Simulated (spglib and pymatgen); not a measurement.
## Cs3ZnI5: a form to analyse

Space group Pnma (No. 62); a = 10.0490 Å, b = 11.7026 Å, c = 14.9253 Å, α = 90.00°, β = 90.00°, γ = 90.00°

```json
[
 {"atom": "Cs", "site": "8d", "symmetry": "1", "x": "0.0814", "y": "0.5151", "z": "0.1718"},
 {"atom": "Cs", "site": "4c", "symmetry": ".m.", "x": "0.0863", "y": "0.7500", "z": "0.4526"},
 {"atom": "Zn", "site": "4c", "symmetry": ".m.", "x": "0.3127", "y": "0.2500", "z": "0.3926"},
 {"atom": "I", "site": "4c", "symmetry": ".m.", "x": "0.3642", "y": "0.2500", "z": "0.2211"},
 {"atom": "I", "site": "4c", "symmetry": ".m.", "x": "0.0339", "y": "0.2500", "z": "0.0119"},
 {"atom": "I", "site": "4c", "symmetry": ".m.", "x": "0.1686", "y": "0.2500", "z": "0.7378"},
 {"atom": "I", "site": "8d", "symmetry": "1", "x": "0.1886", "y": "0.0618", "z": "0.4353"}
]
```

Primitive lattice vectors (Å):
```
10.0490   0.0000   0.0000
 0.0000  11.7026   0.0000
 0.0000   0.0000  14.9253
```

### Question
Give the reciprocal lattice vectors (with 2π) and the volume of the Brillouin zone.

### Answer
rows in 1/Å:
```
0.6253  0.0000  0.0000
0.0000  0.5369  0.0000
0.0000  0.0000  0.4210
```

Zone volume 0.1413 Å⁻³.

### Question
Reduce the Γ-centred 3×2×2 Monkhorst–Pack mesh by symmetry and time reversal: how many points are left?

### Answer
8 of 12.

Coordinates from mp-1200647 of the Materials Project (computed, not measured). By spglib and pymatgen, symprec 0.01 Å.
